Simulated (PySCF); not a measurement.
Gas-phase reaction: In(CH₃)₃ → InH₃ + C₃H₆ (cyclic)

Method: PySCF energies plus ideal-gas RRHO corrections (1 bar). † marks an energy on the PBE0/def2-TZVP geometry and frequencies; other levels use their own. All species are closed-shell singlets. B3LYP is the form with VWN-RPA correlation. In: scalar-relativistic def2 core potential, no spin-orbit coupling. Methyl groups turn as free rotors in In(CH₃)₃. InH₃: computed as isolated molecules; such fragments, hydroxides, amides, oligomers or adducts are transient or little studied in the gas. The harmonic model lacks anharmonicity and excited electronic states, which grow with temperature; levels with a mode under 35 cm⁻¹ are left out. Soft modes under 120 cm⁻¹ make the harmonic entropy rough for In(CH₃)₃.

```tsv
level	ΔE electronic, kJ	ΔH°(298 K), kJ	ΔS°(298 K), J/K	ΔG°(2500 K), kJ
B3LYP/def2-TZVP†	178	159	95	-70
BLYP/def2-TZVP†	179	160	95	-69
HF/def2-TZVP†	150	131	95	-98
M06-2X/def2-TZVP†	191	172	95	-57
PBE0/def2-SVP†	161	142	95	-87
PBE0/def2-TZVP	178	160	95	-69
LDA/def2-TZVP†	184	165	95	-64
ωB97M-V/def2-TZVP†	183	164	95	-65
```
ΔH° is lowest at HF/def2-TZVP† and highest at M06-2X/def2-TZVP†. No reference value is set beside these.
